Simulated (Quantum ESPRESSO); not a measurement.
# Bands by layer and vacuum level of monolayer T-SnSe2, strain +4 %

How far below the vacuum do the levels of monolayer T-SnSe2, strain +4 % lie, and where along the normal do they sit? Spin–orbit coupling is left out of the bands unless a step names it.

Method: DFT, PBEsol, plane waves, ultrasoft GBRV pseudopotentials, scalar-relativistic, in Quantum ESPRESSO 7.5.

## Step 1: Starting point

The structure is trigonal, space group P-3m1 (No. 164). The conventional cell has a = 3.811 Å, b = 3.811 Å, c = 6.136 Å, α = 90.00°, β = 90.00°, γ = 120.00°. Nearest to Sn lie 6 Se at 2.68 Å. Nearest to Se lie 3 Sn at 2.68 Å. Farther neighbours and most contacts between anions are not listed.

Coordinates:

```
Sn Se
1.0
     3.81100    0.00000    0.00000
    -1.90550    3.30042    0.00000
     0.00000    0.00000    6.13600
Sn Se
1 2
Direct
  0.00000 0.00000 0.00000
  0.66667 0.33333 0.75100
  0.33333 0.66667 0.24900
```

## Step 2: Projected DOS and spectra

projwfc.x splits the states by atom and shell, which the spectra need, since each shell has its own cross section.

File projwfc.in:

```
&projwfc
  prefix = 'pes'
  outdir = './tmp'
  filpdos = 'pes'
  ngauss = 0
  degauss = 0.00735
  DeltaE = 0.05
  Emin = -23.11
  Emax = 18.89
/
```

Run with:

```
OMP_NUM_THREADS=1 mpirun -n 4 projwfc.x -nk 4 -in projwfc.in > projwfc.out
```

What it wrote:

```text
Program PROJWFC v.7.5 starts

     This program is part of the open-source Quantum ESPRESSO suite
     for quantum simulation of materials; please cite
         "P. Giannozzi et al., J. Phys.:Condens. Matter 21 395502 (2009);
         "P. Giannozzi et al., J. Phys.:Condens. Matter 29 465901 (2017);
         "P. Giannozzi et al., J. Chem. Phys. 152 154105 (2020);
          URL
     in publications or presentations arising from this work. More details at

     Parallel version (MPI & OpenMP), running on       4 processor cores
     Number of MPI processes:                 4
     Threads/MPI process:                     1

     MPI processes distributed on     1 nodes
     K-points division:     npool     =       4
     44878 MiB available memory on the printing compute node when the environment starts

     ./tmp/pes.save/

     IMPORTANT: XC functional enforced from input :
     Exchange-correlation= PBESOL
                           (   1   4  10   8   0   0   0)
     Any further DFT definition will be discarded
     Please, verify this is what you really want

     G-vector sticks info
     --------------------
     sticks:   dense  smooth     PW     G-vecs:    dense   smooth      PW
     Sum         721     583    163                24869    17837    2923

     Using Slab Decomposition

     Gaussian broadening (read from input): ngauss,degauss=   0    0.007350

     Calling projwave ....
     Subspace diagonalization in iterative solution of the eigenvalue problem:
     a serial algorithm will be used

  Problem Sizes
  natomwfc =           17
  nbnd     =           25
  nkstot   =          100
  npwx     =         2255
  nkb      =           54

     Atomic states used for projection
     (read from pseudopotential files):

     state #   1: atom   1 (Sn ), wfc  1 (l=2 m= 1)
     state #   2: atom   1 (Sn ), wfc  1 (l=2 m= 2)
     state #   3: atom   1 (Sn ), wfc  1 (l=2 m= 3)
     state #   4: atom   1 (Sn ), wfc  1 (l=2 m= 4)
     state #   5: atom   1 (Sn ), wfc  1 (l=2 m= 5)
     state #   6: atom   1 (Sn ), wfc  2 (l=0 m= 1)
     state #   7: atom   1 (Sn ), wfc  3 (l=1 m= 1)
     state #   8: atom   1 (Sn ), wfc  3 (l=1 m= 2)
     state #   9: atom   1 (Sn ), wfc  3 (l=1 m= 3)
     state #  10: atom   2 (Se ), wfc  1 (l=0 m= 1)
     state #  11: atom   2 (Se ), wfc  2 (l=1 m= 1)
     state #  12: atom   2 (Se ), wfc  2 (l=1 m= 2)
     state #  13: atom   2 (Se ), wfc  2 (l=1 m= 3)
     state #  14: atom   3 (Se ), wfc  1 (l=0 m= 1)
     state #  15: atom   3 (Se ), wfc  2 (l=1 m= 1)
     state #  16: atom   3 (Se ), wfc  2 (l=1 m= 2)
     state #  17: atom   3 (Se ), wfc  2 (l=1 m= 3)

 k =   0.0000000000  0.0000000000  0.0000000000
==== e(   1) =   -14.66605 eV ====
     psi = 0.363*[#   4]+0.363*[#   5]+0.134*[#   2]+0.134*[#   3]+0.001*[#  12]
          +0.001*[#  13]+0.001*[#  16]+0.001*[#  17]
    |psi|^2 = 1.000
==== e(   2) =   -14.66605 eV ====
     psi = 0.363*[#   4]+0.363*[#   5]+0.134*[#   2]+0.134*[#   3]+0.001*[#  12]
          +0.001*[#  13]+0.001*[#  16]+0.001*[#  17]
    |psi|^2 = 1.000
==== e(   3) =   -14.62551 eV ====
     psi = 0.998*[#   1]
    |psi|^2 = 1.000
==== e(   4) =   -14.61031 eV ====
     psi = 0.365*[#   2]+0.365*[#   3]+0.135*[#   4]+0.135*[#   5]
    |psi|^2 = 1.000
==== e(   5) =   -14.61031 eV ====
     psi = 0.365*[#   2]+0.365*[#   3]+0.135*[#   4]+0.135*[#   5]
    |psi|^2 = 1.000
==== e(   6) =    -7.51183 eV ====
     psi = 0.349*[#  10]+0.349*[#  14]+0.280*[#   6]+0.010*[#  11]+0.010*[#  15]

    |psi|^2 = 0.998
==== e(   7) =    -5.71993 eV ====
     psi = 0.398*[#  10]+0.398*[#  14]+0.201*[#   7]+0.001*[#  11]+0.001*[#  15]

    |psi|^2 = 0.999
==== e(   8) =     0.40831 eV ====
     psi = 0.266*[#  11]+0.266*[#  15]+0.261*[#   6]+0.101*[#  10]+0.101*[#  14]
          +0.001*[#   1]
    |psi|^2 = 0.996
==== e(   9) =     5.82152 eV ====
     psi = 0.193*[#  12]+0.193*[#  13]+0.193*[#  16]+0.193*[#  17]+0.110*[#   8]
          +0.110*[#   9]
    |psi|^2 = 0.993
==== e(  10) =     5.82152 eV ====
     psi = 0.193*[#  12]+0.193*[#  13]+0.193*[#  16]+0.193*[#  17]+0.110*[#   8]
          +0.110*[#   9]
    |psi|^2 = 0.993
==== e(  11) =     6.13225 eV ====
     psi = 0.245*[#  12]+0.245*[#  13]+0.245*[#  16]+0.245*[#  17]+0.001*[#   4]
          +0.001*[#   5]
    |psi|^2 = 0.983
==== e(  12) =     6.13225 eV ====
     psi = 0.245*[#  12]+0.245*[#  13]+0.245*[#  16]+0.245*[#  17]+0.001*[#   4]
          +0.001*[#   5]
    |psi|^2 = 0.983
==== e(  13) =     6.52520 eV ====
     psi = 0.447*[#  11]+0.447*[#  15]+0.064*[#   7]+0.017*[#  10]+0.017*[#  14]

    |psi|^2 = 0.994
==== e(  14) =     7.51434 eV ====
     psi = 0.444*[#   6]+0.207*[#  11]+0.207*[#  15]+0.048*[#  10]+0.048*[#  14]

    |psi|^2 = 0.954
==== e(  15) =     9.36443 eV ====
     psi = 0.667*[#   7]+0.077*[#  10]+0.077*[#  14]+0.038*[#  11]+0.038*[#  15]

    |psi|^2 = 0.896
==== e(  16) =    11.10616 eV ====
     psi = 0.366*[#   8]+0.366*[#   9]+0.053*[#  12]+0.053*[#  13]+0.053*[#  16]
          +0.053*[#  17]
    |psi|^2 = 0.945
[...]
psi = 0.366*[#   8]+0.366*[#   9]+0.053*[#  12]+0.053*[#  13]+0.053*[#  16]
          +0.053*[#  17]
[...]
psi = 0.001*[#  12]+0.001*[#  13]+0.001*[#  16]+0.001*[#  17]
[...]
psi = 0.001*[#  12]+0.001*[#  13]+0.001*[#  16]+0.001*[#  17]
[...]
psi = 0.012*[#   6]+0.010*[#  11]+0.010*[#  15]
[...]
psi = 0.050*[#   7]+0.008*[#  11]+0.008*[#  15]+0.006*[#  10]+0.006*[#  14]

[...]
psi = 0.002*[#  12]+0.002*[#  13]+0.002*[#  16]+0.002*[#  17]
[...]
psi = 0.002*[#  12]+0.002*[#  13]+0.002*[#  16]+0.002*[#  17]
[...]
psi = 0.013*[#   8]+0.013*[#   9]+0.002*[#  12]+0.002*[#  13]+0.002*[#  16]
          +0.002*[#  17]
[...]
k =   0.0000000000  0.0000000000  0.1035147762
[...]
+0.001*[#  13]+0.001*[#  16]+0.001*[#  17]
[...]
+0.001*[#  13]+0.001*[#  16]+0.001*[#  17]
[...]
psi = 0.998*[#   1]
[...]
psi = 0.365*[#   2]+0.365*[#   3]+0.135*[#   4]+0.135*[#   5]
[...]
psi = 0.365*[#   2]+0.365*[#   3]+0.135*[#   4]+0.135*[#   5]
[...]
+0.002*[#   7]
[...]
+0.002*[#   6]
[...]
+0.001*[#   1]
[...]
+0.104*[#   9]
[...]
+0.104*[#   9]
[...]
+0.024*[#  14]
[...]
+0.003*[#   9]+0.001*[#   4]+0.001*[#   5]
[...]
k =   0.0000000000  0.1924500897  0.1035147762
[...]
+0.011*[#  12]+0.011*[#  13]+0.011*[#  16]+0.011*[#  17]
[...]
psi = 0.003*[#  11]+0.003*[#  15]
[...]
+0.003*[#  16]+0.003*[#  17]+0.001*[#   8]+0.001*[#   9]
[...]
psi = 0.016*[#   7]+0.001*[#  10]+0.001*[#  14]
[...]
k =   0.0000000000  0.1924500897  0.2070295524
[...]
+0.018*[#  12]+0.018*[#  13]+0.018*[#  16]+0.018*[#  17]
[...]
+0.002*[#  17]+0.001*[#  10]+0.001*[#  14]
[...]
+0.002*[#  12]+0.002*[#  13]+0.002*[#  16]+0.002*[#  17]
[...]
psi = 0.013*[#   7]+0.001*[#  10]+0.001*[#  14]
[...]
k =   0.0000000000  0.1924500897 -0.3105443286
[...]
+0.001*[#  12]+0.001*[#  13]+0.001*[#  16]+0.001*[#  17]
[...]
+0.022*[#  12]+0.022*[#  13]+0.022*[#  16]+0.022*[#  17]
[...]
psi = 0.002*[#   7]+0.002*[#  11]+0.002*[#  15]
[...]
psi = 0.008*[#   7]+0.001*[#  10]+0.001*[#  14]
[...]
k =   0.0000000000  0.2886751346  0.0000000000
[...]
+0.029*[#  12]+0.029*[#  13]+0.029*[#  16]+0.029*[#  17]
[...]
psi = 0.003*[#   8]+0.003*[#   9]
[...]
psi = 0.003*[#   8]+0.003*[#   9]
[...]
psi = 0.005*[#   7]
[...]
k =   0.0000000000  0.2886751346  0.1035147762
[...]
psi = 0.002*[#   8]+0.002*[#   9]
[...]
psi = 0.001*[#   8]+0.001*[#   9]
[...]
k =   0.0000000000  0.2886751346  0.2070295524
[...]
k =   0.0000000000  0.2886751346 -0.3105443286
[...]
k =   0.0000000000  0.3849001794  0.0000000000
[...]
psi = 0.006*[#   7]+0.001*[#  11]+0.001*[#  15]
[...]
psi = 0.013*[#   8]+0.013*[#   9]
[...]
k =   0.0000000000  0.3849001794  0.1035147762
[...]
psi = 0.013*[#   8]+0.013*[#   9]
[...]
psi = 0.004*[#   8]+0.004*[#   9]
[...]
k =   0.0000000000  0.3849001794  0.2070295524
[...]
psi = 0.006*[#   8]+0.006*[#   9]
[...]
k =   0.0000000000  0.3849001794 -0.3105443286
[...]
psi = 0.005*[#   7]+0.002*[#   6]
[...]
psi = 0.002*[#   8]+0.002*[#   9]
[...]
k =   0.0000000000  0.4811252243  0.0000000000
[...]
+0.004*[#  17]+0.001*[#  11]+0.001*[#  15]
[...]
psi = 0.022*[#   7]
[...]
+0.001*[#  10]+0.001*[#  14]+0.001*[#   6]
[...]
+0.003*[#  16]+0.003*[#  17]+0.002*[#  10]+0.002*[#  14]
[...]
k =   0.0000000000  0.4811252243  0.1035147762
[...]
+0.005*[#  10]+0.005*[#  14]+0.002*[#  11]+0.002*[#  15]
[...]
+0.002*[#   3]+0.002*[#   8]+0.002*[#   9]
[...]
psi = 0.340*[#   6]+0.094*[#  11]+0.094*[#  15]+0.092*[#  12]+0.0
[... cut ...]
[...]
psi = 0.286*[#   4]+0.286*[#   5]+0.213*[#   2]+0.213*[#   3]
[...]
psi = 0.002*[#  11]+0.002*[#  15]
[...]
k =   0.0000000000  0.3849001794 -0.1035147762
[...]
+0.004*[#  10]+0.004*[#  14]+0.001*[#  11]+0.001*[#  15]
[...]
psi = 0.360*[#   2]+0.360*[#   3]+0.138*[#   4]+0.138*[#   5]
[...]
psi = 0.362*[#   4]+0.362*[#   5]+0.138*[#   2]+0.138*[#   3]
[...]
+0.026*[#  17]+0.002*[#  10]+0.002*[#  14]
[...]
+0.001*[#  13]+0.001*[#  16]+0.001*[#  17]
[...]
psi = 0.007*[#   8]+0.007*[#   9]
[...]
+0.004*[#  16]+0.004*[#  17]+0.001*[#  10]+0.001*[#  14]
[...]
k =   0.0000000000  0.3849001794 -0.2070295524
[...]
+0.004*[#  10]+0.004*[#  14]+0.001*[#  11]+0.001*[#  15]
[...]
psi = 0.360*[#   2]+0.360*[#   3]+0.138*[#   4]+0.138*[#   5]
[...]
psi = 0.362*[#   4]+0.362*[#   5]+0.138*[#   2]+0.138*[#   3]
[...]
+0.001*[#  11]+0.001*[#  15]
[...]
+0.002*[#   8]+0.002*[#   9]+0.002*[#  10]+0.002*[#  14]
[...]
psi = 0.007*[#   8]+0.007*[#   9]
[...]
k =   0.0000000000  0.4811252243 -0.1035147762
[...]
+0.005*[#  10]+0.005*[#  14]+0.002*[#  11]+0.002*[#  15]
[...]
psi = 0.401*[#   2]+0.401*[#   3]+0.097*[#   4]+0.097*[#   5]
[...]
psi = 0.402*[#   4]+0.402*[#   5]+0.098*[#   2]+0.098*[#   3]
[...]
+0.004*[#  11]+0.004*[#  15]
[...]
+0.004*[#   9]
[...]
+0.025*[#  14]+0.002*[#   6]
[...]
+0.066*[#  16]+0.066*[#  17]+0.027*[#   8]+0.027*[#   9]+0.017*[#  10]
          +0.017*[#  14]+0.004*[#   6]
[...]
+0.163*[#   9]
[...]
+0.043*[#  17]+0.014*[#   6]+0.004*[#   8]+0.004*[#   9]+0.002*[#  10]
          +0.002*[#  14]
[...]
+0.002*[#   3]
[...]
+0.070*[#  11]+0.070*[#  15]+0.030*[#   8]+0.030*[#   9]+0.010*[#   7]
          +0.010*[#  10]+0.010*[#  14]
[...]
+0.043*[#  10]+0.043*[#  14]+0.011*[#   6]+0.008*[#  12]+0.008*[#  13]
          +0.008*[#  16]+0.008*[#  17]
[...]
+0.010*[#  11]+0.010*[#  15]+0.010*[#   8]+0.010*[#   9]+0.003*[#   6]
          +0.002*[#  10]+0.002*[#  14]
[...]
+0.079*[#  17]
[...]
+0.036*[#  12]+0.036*[#  13]+0.036*[#  16]+0.036*[#  17]+0.029*[#   6]
          +0.010*[#  10]+0.010*[#  14]
[...]
psi = 0.041*[#   7]+0.007*[#   8]+0.007*[#   9]+0.005*[#  12]+0.005*[#  13]
          +0.005*[#  16]+0.005*[#  17]+0.002*[#   6]+0.001*[#  11]+0.001*[#  15]

[...]
psi = 0.022*[#   7]+0.007*[#   6]+0.003*[#  12]+0.003*[#  13]+0.003*[#  16]
          +0.003*[#  17]+0.002*[#   8]+0.002*[#   9]
    |psi|^2 = 0.047
==== e(  21) =    18.28606 eV ====
     psi = 0.048*[#   7]+0.004*[#  12]+0.004*[#  13]+0.004*[#  16]+0.004*[#  17]
          +0.002*[#   6]+0.002*[#  11]+0.002*[#  15]
    |psi|^2 = 0.070
==== e(  22) =    18.61428 eV ====
     psi = 0.018*[#   8]+0.018*[#   9]+0.002*[#  12]+0.002*[#  13]+0.002*[#  16]
          +0.002*[#  17]
    |psi|^2 = 0.044
==== e(  23) =    19.13693 eV ====
     psi = 0.030*[#   8]+0.030*[#   9]+0.009*[#  11]+0.009*[#  15]+0.005*[#  10]
          +0.005*[#  14]+0.002*[#  12]+0.002*[#  13]+0.002*[#  16]+0.002*[#  17]
          +0.001*[#   7]
    |psi|^2 = 0.100
==== e(  24) =    19.78684 eV ====
     psi = 0.008*[#   8]+0.008*[#   9]+0.001*[#  12]+0.001*[#  13]+0.001*[#  16]
          +0.001*[#  17]
    |psi|^2 = 0.022
==== e(  25) =    19.92974 eV ====
     psi = 0.009*[#   7]+0.002*[#  11]+0.002*[#  15]+0.001*[#  12]+0.001*[#  13]
          +0.001*[#  16]+0.001*[#  17]+0.001*[#   6]
    |psi|^2 = 0.022

 k =   0.0000000000  0.4811252243 -0.2070295524
==== e(   1) =   -14.72397 eV ====
     psi = 0.252*[#   2]+0.252*[#   3]+0.232*[#   4]+0.232*[#   5]+0.017*[#   1]
          +0.005*[#  10]+0.005*[#  14]+0.002*[#  11]+0.002*[#  15]
    |psi|^2 = 1.000
==== e(   2) =   -14.64573 eV ====
     psi = 0.401*[#   2]+0.401*[#   3]+0.097*[#   4]+0.097*[#   5]
    |psi|^2 = 1.000
==== e(   3) =   -14.63268 eV ====
     psi = 0
```

Run time: 1.4 s. Hardware: 4 MPI ranks of Arm Neoverse V1, shared host; 5.4 s of CPU time.

Numbers from this step:

| Item | Value |
| --- | --- |
| zero of energy | valence-band maximum |
| gap from the DOS mesh | 0.636 eV |
| share of occupied states in no projected shell | 0.0039 of the occupied states in the window |

Simulated valence spectra by photon energy, shown to 13 eV, since a deeper line would dwarf them at some energies; the 100 % can be that line's tail at the edge; this run's widths, added to any smearing of the DOS itself: Gaussian 0.1 eV, Lorentzian 0.2 eV. Table of intensity by binding energy, zero at the valence-band maximum; values in % of the maximum within 13 eV:

```
binding energy (eV)  21.2 eV  150 eV  1486.7 eV  5950 eV
               -1.0     1.80    1.28       1.42    0.724
               -0.5     3.90    2.70       2.94     1.48
                0.0     24.6    16.6       17.7     8.79
                0.5     99.0    66.4       71.1     35.3
                1.0     70.8    48.2       51.9     26.5
                1.5     51.5    35.5       38.4     20.1
                2.0     40.1    28.3       30.9     16.9
                2.5     51.2    36.6       40.2     22.7
                3.0     50.1    36.0       39.6     22.6
                3.5     35.6    26.2       28.9     16.9
                4.0     29.8    22.1       24.5     14.4
                4.5     32.0    23.7       26.4     15.7
                5.0     9.03    7.27       8.08     5.04
                5.5     4.68    7.03       7.44     6.15
                6.0     9.44    15.8       16.5     14.3
                6.5     8.63    15.3       16.2     14.5
                7.0     11.1    18.7       19.9     17.9
                7.5     13.0    20.6       22.1     20.0
                8.0     1.30    2.15       2.41     2.00
                8.5    0.570    1.06       1.26    0.959
                9.0    0.369   0.861       1.05    0.772
                9.5    0.274   0.878       1.07    0.798
               10.0    0.217    1.07       1.27    0.996
               10.5    0.179    1.59       1.80     1.52
               11.0        -    3.23       3.46     3.17
               11.5        -    17.3       17.5     17.2
               12.0        -    85.5       85.5     85.5
               12.5        -    49.0       49.2     49.3
```

Maxima picked by a test of local sharpness, so broad peaks and shoulders can be missing; peaks within 0.45 eV of a curve's cut are left out. Valence peaks, by row:

```
photon energy (eV)  binding energy (eV)  height (% of the maximum within 13 eV)  main shell  its share (%)
              21.2                7.347                                    17.2       Se 4p          98.69
              21.2                6.097                                   10.11       Se 4p          98.42
              21.2                4.297                                   34.95       Se 4p          86.69
              21.2                3.597                                   36.58       Se 4p          88.39
              21.2                2.797                                   55.21       Se 4p          90.06
              21.2               0.4972                                     100       Se 4p          99.29
               150                11.85                                     100       Se 4s          95.09
               150                7.347                                   27.66       Sn 5s          46.47
               150                6.347                                    16.7       Se 4p          36.35
               150                6.097                                   16.95       Se 4p          38.53
               150                4.297                                   25.79       Se 4p          77.09
               150                3.597                                   27.01       Se 4p          78.57
               150                2.797                                   39.69       Se 4p           82.2
               150               0.4972                                   67.08       Se 4p          97.14
              1487                11.85                                     100       Se 4s          91.79
              1487                7.347                                   29.59       Sn 5s          47.44
              1487                6.347                                   17.54       Se 4p          36.53
              1487                6.097                                   17.73       Se 4p          38.88
              1487                4.297                                   28.69       Se 4p          73.16
              1487                3.597                                   29.86       Se 4p          75.01
              1487                2.797                                   43.62       Se 4p          78.95
              1487               0.4972                                   71.79       Se 4p           95.8
              5950                 11.9                                     100       Se 4s          94.97
              5950                7.347                                   26.73       Sn 5s          64.86
              5950                6.347                                   15.67       Sn 5s          47.11
              5950                6.147                                   15.47       Sn 5s          42.25
              5950                4.297                                   16.92       Se 4p          60.72
              5950                3.597                                   17.47       Se 4p          62.74
              5950                2.797                                   24.85       Se 4p          67.82
              5950               0.5472                                   35.69       Se 4p          93.86
```

Recipe: projected DOS times atomic cross section and asymmetry factor (unpolarised light, 45° from the beam), occupied states only, a Lorentzian width of 0.2 eV growing by 0 eV per eV of binding energy, and a resolution of 0.1 eV. Curves are cut 10 eV under the photon energy, above any shell that the free atom's threshold puts out of reach, or at the lower edge of the window: 10.8 eV at 21.2 eV, 21.6 eV at 150 eV, 21.6 eV at 1486.7 eV and 21.6 eV at 5950 eV. Matrix elements of the solid and inelastic losses aren't modelled, nor non-dipole terms, which matter above 3 keV.

How the area divides among the shells (%):

```
shell  21.2 eV  150 eV  1486.7 eV  5950 eV
Sn 4d      0.0    53.7       75.7     51.1
Sn 5s      0.1     2.8        1.5      5.2
Sn 5p      5.6     2.3        1.6      3.7
Se 4s      0.0    16.6        8.1     22.7
Se 4p     94.3    24.6       13.0     17.3
```

[end of part 1 of 5]

[Logs are printed without paths, hosts, clocks, repeated set-up lines and the standing remarks that a program may print on its own settings, such as how far it seeks lower states.]

[Hosts, paths, dates, database ids (printed as entryN), source tags and the programs' standing remarks are cut or masked in the printed files.]

[Maps of the electrostatic potential energy from the unnamed code leave out the sawtooth potential of an applied field or a dipole correction, so their vacuum need not be flat; work functions include it.]
